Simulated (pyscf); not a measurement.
Routes from O=Nb(OH)(OH)–OH + ammonia (NH₃)

Candidate steps break at most two bonds and form at most two. Each was searched with GFN2-xTB (tblite) first. PySCF, gas phase, ωB97X-D3(BJ)/def2-SVP geometries. Energies: ωB97M-D3(BJ)/def2-TZVP, kcal/mol, from the separated reactants, singlet surface; ΔG‡ with ideal gas, 1 atm, RRHO with modes under 100 cm⁻¹ raised to 100, one conformer, R ln 2 for chiral ones without a mode under 150 cm⁻¹.

```
products                                                             type   ΔE‡     ΔE  ΔG‡ 298 K  ΔG‡ 900 K  ν‡ (cm⁻¹)
-----------------------  ------------------------------------------------  ----  -----  ---------  ---------  ---------
H₂N–Nb(=O)(OH)–OH + H₂O                              four-centre exchange  11.9  +11.9          –          –       905i
H₂N–Nb(OH)(OH)(OH)–OH    addition across a multiple bond or ene-type step  24.1   +3.9       31.7       50.5       953i
```

A dash marks a saddle under its separated products, where this table gives no free-energy barrier. Row 1: On the reactant side the descent ends in an adduct with a N–Nb contact, 16.3 kcal/mol under the separated species and 26.3 kcal/mol under the saddle at ωB97X-D3(BJ)/def2-TZVP. On the product side the descent ends in an adduct with a Nb–O contact, 8.5 kcal/mol under the separated species and 6.9 kcal/mol under the saddle at ωB97X-D3(BJ)/def2-TZVP. Row 2: On the reactant side the descent ends in an adduct with a N–Nb contact (not fully relaxed), 16.3 kcal/mol under the separated species and 38.9 kcal/mol under the saddle at ωB97X-D3(BJ)/def2-TZVP. 

Plain bond fissions and candidates not yet searched are not listed, and one of them may be faster. Each barrier is that of the saddle found; lower ones may exist. Elements past Kr carry the def2 core potentials, without spin-orbit coupling.
